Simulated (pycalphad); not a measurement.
# Phase fractions of Ti-20.8W (wt.%)

All values are pycalphad results on the COST 507 light-alloy database (1999) (1 atm), not direct measurements. These are 1990s assessments: newer ones move some temperatures and phases. Amounts are mole fractions of atoms. Kinetics are ignored, which matters at the lower temperatures.

```tsv
T (K)	LIQUID	BCC_A2	HCP_A3
2200	1.000	-	-
2100	0.731	0.269	-
2000	-	1.000	-
1000	-	0.094	0.906
900	-	0.087	0.913
800	-	0.083	0.917
700	-	0.079	0.921
600	-	0.077	0.923
500	-	0.074	0.926
```

BCC_A2 is bcc; HCP_A3 is hcp.
